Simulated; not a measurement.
C2H2, SMILES `[C]=C` (charge 0, multiplicity 1).

Cartesian coordinates (Å):
```xyz
4

C      1.2416    -0.0669    -0.0282
C     -0.0470     0.0020     0.0011
H     -0.6492    -0.9034     0.0079
H     -0.5454     0.9683     0.0193
```
Charge 0, spin multiplicity 1.

Frozen-core energies in 6-31g from the program at a geometry from B3LYP-D3(BJ)/def2-TZVP; the HF reference has <S^2> = 0.00 (restricted, and unstable towards unrestricted orbitals) and the T1 diagnostic is 0.015.

```json
[
 {"level": "HF", "energy (Ha)": "-76.73494"},
 {"level": "MP2", "energy (Ha)": "-76.88773"},
 {"level": "CCSD", "energy (Ha)": "-76.91310"},
 {"level": "CCSD(T)", "energy (Ha)": "-76.91873"}
]
```

### Question
Estimate the energies of CCSDT, CCSDT(Q) and CCSDTQ, and give each level's difference from CCSDTQ.

### Answer

```
level     energy (Ha)  difference from CCSDTQ (mHa)
--------  -----------  ----------------------------
MP2         -76.88773                         32.04
CCSD        -76.91310                          6.67
CCSD(T)     -76.91873                          1.03
CCSDT       -76.91939                          0.38
CCSDT(Q)    -76.91975                          0.02
CCSDTQ      -76.91977                          0.00
```
